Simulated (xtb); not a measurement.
B(AsH2)(OMe)2 (C2H8AsBO2), SMILES COB([AsH2])OC. All values are semi-empirical tight-binding results from xtb (GFN2-xTB unless named), good for trends rather than for accurate numbers. Coordinates come from a GFN2-xTB optimisation. One conformer was computed; it need not be the lowest.

A frequency run showed that this geometry is not a minimum.

Computed properties:
The orbital gap comes out as 5.30 eV and the static polarisability (D4 model) is 79.3 bohr³. The solvation energy, GFN2-xTB/ALPB(water) is -2.4 kcal/mol. The solvation energy, GFN2-xTB/ALPB(ch2cl2) is -7.2 kcal/mol.
